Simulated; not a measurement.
Defect: interstitial Na in Na3InCl6 (P-31c), charge state +1. Calculation: PBE, PAW (plane waves to 420 eV).

80-site cell at the relaxed PBE lattice, the Γ point alone, smearing 0.01 eV, spin-restricted, no finite-size correction. No zero-point or tunnelling terms. The charge state is imposed; whether it is stable for some Fermi level was not computed. Sites that were not tried may lie lower.

Image 2 of the converged band (a concerted move, in which Na travels most), 0.15 eV above the start, with the true forces in eV/Å:

```xyz
81
Lattice="14.025 0.000 0.000 -7.012 12.146 0.000 0.000 0.000 12.633" Properties=species:S:1:pos:R:3:forces:R:3 pbc="T T T"
Na    -0.045     4.107     0.545    0.0015   -0.0034    0.0037
Na    -3.438    10.126     0.544   -0.0053    0.0022    0.0054
Na     7.012     4.049     0.491   -0.0018    0.0000    0.0034
Na     3.468    10.056     0.545    0.0049    0.0025    0.0041
Na     3.530     2.082    12.106   -0.0006   -0.0006   -0.0010
Na    -0.003     8.092    12.127   -0.0004    0.0046    0.0017
Na    10.452     2.023    12.103    0.0013   -0.0002   -0.0003
Na     7.043     8.043    12.101    0.0015    0.0014    0.0019
Na    -0.033     4.167     5.851   -0.0035   -0.0063    0.0050
Na    -3.395    10.089     5.854   -0.0011    0.0050    0.0033
Na     7.011     4.048     5.833   -0.0015    0.0001    0.0027
Na     3.413    10.037     5.854    0.0062    0.0006    0.0027
Na     3.560     2.070     6.806   -0.0027   -0.0017    0.0047
Na    -0.003     8.099     6.823   -0.0008   -0.0013   -0.0006
Na    10.447     2.048     6.809    0.0011   -0.0006    0.0020
Na     7.020     8.028     6.805    0.0016    0.0014    0.0040
Na    -0.001     0.000     9.247   -0.0008    0.0006   -0.0164
Na    -3.512     6.080     9.487   -0.0001   -0.0011    0.0029
Na     7.015    -0.004     9.494    0.0006    0.0017    0.0012
Na     3.498     6.070     9.485   -0.0009    0.0002    0.0030
Na    -0.006     0.000     4.243    0.0011   -0.0013   -0.2360
Na    -3.509     6.063     3.149    0.0006   -0.0011   -0.0012
Na     6.997     0.006     3.144   -0.0005   -0.0005   -0.0001
Na     3.511     6.080     3.149   -0.0001    0.0009    0.0014
In    -0.027     4.032     9.490   -0.0010    0.0127    0.0003
In    -3.511    10.150     9.490    0.0038   -0.0040   -0.0039
In     7.007     4.048     9.465    0.0096   -0.0016   -0.0155
In     3.533    10.112     9.491   -0.0223   -0.0150   -0.0094
In     3.528     2.068     3.136   -0.0083    0.0045    0.0029
In    -0.005     8.099     3.168    0.0065   -0.0030   -0.0065
In    10.465     2.025     3.135   -0.0091    0.0048    0.0015
In     7.031     8.053     3.133    0.0103    0.0013    0.0076
Cl     2.346     0.265     1.682   -0.0163   -0.0082    0.0182
Cl    -1.137     6.390     1.635    0.0001    0.0003    0.0029
Cl     9.419     0.293     1.600    0.0036   -0.0037    0.0010
Cl     5.885     6.396     1.582   -0.0002    0.0069    0.0002
Cl     1.096     5.717    11.040    0.0009   -0.0067    0.0011
Cl    -2.435    11.878    11.003    0.0000    0.0009    0.0083
Cl     8.135     5.763    10.992    0.0019    0.0002    0.0041
Cl     4.729    11.875    11.037    0.0048    0.0068    0.0050
Cl     5.535     1.906     1.581   -0.0036   -0.0040    0.0020
Cl     2.041     7.968     1.635   -0.0031    0.0026    0.0039
Cl    12.620     1.903     1.686    0.0150   -0.0140    0.0177
Cl     9.058     8.014     1.603   -0.0030    0.0044   -0.0013
Cl    -2.063     4.103    11.000   -0.0017   -0.0004    0.0104
Cl    -5.642    10.305    11.034   -0.0044   -0.0004    0.0061
Cl     4.959     4.167    10.990   -0.0046    0.0021    0.0092
Cl     1.510    10.234    11.040    0.0037    0.0030    0.0028
Cl     2.546     3.843     1.607   -0.0010   -0.0061   -0.0015
Cl    -0.914     9.933     1.633   -0.0023   -0.0030    0.0007
Cl     9.606     3.848     1.582    0.0064   -0.0059    0.0039
Cl     6.060     9.980     1.684    0.0012    0.0173    0.0160
Cl     0.901     2.110    11.039    0.0033   -0.0039    0.0016
Cl    -2.614     8.335    11.040   -0.0025    0.0007    0.0035
Cl     7.931     2.216    10.995   -0.0044    0.0007    0.0013
Cl     4.489     8.310    10.996    0.0010    0.0012    0.0134
Cl     4.509     3.882     4.628    0.0010    0.0021    0.0033
Cl     0.904     9.939     4.692    0.0028    0.0002    0.0032
Cl    11.466     3.807     4.651    0.0027    0.0014    0.0029
Cl     8.086     9.780     4.740   -0.0086    0.0071    0.0063
Cl    -0.970     2.238     7.920   -0.0045    0.0111    0.0076
Cl    -4.488     8.322     8.023    0.0014    0.0050    0.0079
Cl     6.084     2.211     7.944    0.0000   -0.0001    0.0040
Cl     2.543     8.293     7.983   -0.0002    0.0011    0.0083
Cl     4.569     0.305     4.645    0.0021   -0.0021    0.0058
Cl     1.134     6.392     4.695   -0.0014   -0.0022    0.0009
Cl    11.431     0.251     4.741    0.0092   -0.0011    0.0095
Cl     8.113     6.296     4.624    0.0005    0.0003    0.0029
Cl    -1.109     5.797     7.985    0.0017    0.0023    0.0038
Cl    -4.592    11.863     7.918    0.0122    0.0004    0.0094
Cl     5.883     5.769     7.940    0.0004   -0.0042    0.0069
Cl     2.433    11.871     8.027    0.0027   -0.0021    0.0062
Cl     1.507     2.114     4.743   -0.0011   -0.0071    0.0061
Cl    -2.053     7.965     4.693   -0.0013    0.0042    0.0034
Cl     8.399     1.968     4.621    0.0058    0.0001    0.0039
Cl     4.987     8.033     4.648   -0.0039   -0.0005    0.0026
Cl     2.045     4.100     8.026   -0.0036   -0.0019    0.0041
Cl    -1.443    10.206     7.986    0.0041   -0.0024    0.0030
Cl     9.062     4.163     7.944   -0.0028    0.0017    0.0048
Cl     5.554    10.193     7.915   -0.0038   -0.0094    0.0099
Na    -0.003    -0.002     0.210   -0.0002    0.0025   -0.0323
```
